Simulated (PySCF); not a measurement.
Gas-phase reaction: CH3SH + HCN ⇌ CS + NH + CH4

Method: PySCF energies plus ideal-gas RRHO corrections (1 bar). † marks an energy on the PBE0/def2-TZVP geometry and frequencies. MP2 and CCSD(T) freeze the core. Open shells (unrestricted): NH (multiplicity 3); the rest are closed-shell singlets. B3LYP is the form with VWN-RPA correlation. MP2 isn't extrapolated to the basis-set limit. CCSD(T) isn't extrapolated to the basis-set limit. Warning, large T1 diagnostic: CS (CCSD(T)/def2-TZVPP†).

MP2/def2-SVP† gives ΔH°(298 K) = 459 kJ.

Question: What do CCSD(T)/def2-TZVPP†, ωB97M-V/def2-TZVP†, B3LYP/def2-TZVP† give?

Answer: CCSD(T)/def2-TZVPP†: 438 kJ; ωB97M-V/def2-TZVP†: 462 kJ; B3LYP/def2-TZVP†: 447 kJ. For scale, ΔH°(298 K) is 459 kJ at this level, 462 kJ at ωB97M-V/def2-TZVP†, and runs from 291 to 704 kJ over the 20 levels computed.
